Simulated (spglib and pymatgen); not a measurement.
LaPrAl6: a form to analyse

```yaml
crystal:
  lattice:
    - [6.63205, 0.00000, 0.00000]
    - [-3.31603, 5.74352, 0.00000]
    - [0.00000, 0.00000, 4.61590]
  atoms:
    - { symbol: La, position: [0.66667, 0.33333, 0.50000] }
    - { symbol: Pr, position: [0.33333, 0.66667, 0.00000] }
    - { symbol: Al, position: [0.13718, 0.27435, 0.50000] }
    - { symbol: Al, position: [0.13718, 0.86282, 0.50000] }
    - { symbol: Al, position: [0.72565, 0.86282, 0.50000] }
    - { symbol: Al, position: [0.86360, 0.72720, 0.00000] }
    - { symbol: Al, position: [0.86360, 0.13640, 0.00000] }
    - { symbol: Al, position: [0.27280, 0.13640, 0.00000] }
```

Problem. Compute the reciprocal basis b1, b2, b3 (a_i·b_j = 2π δ_ij).

Solution. rows in 1/Å:
```
0.9474  0.5470  0.0000
0.0000  1.0940  0.0000
0.0000  0.0000  1.3612
```

Zone volume 1.411 Å⁻³.

Problem. Reduce the Γ-centred 6×6×8 Monkhorst–Pack mesh by symmetry and time reversal: how many points are left?

Solution. 35 of 288.

Coordinates from mp-1222789 of the Materials Project (computed, not measured). (spglib and pymatgen; tolerance 0.01 Å.)
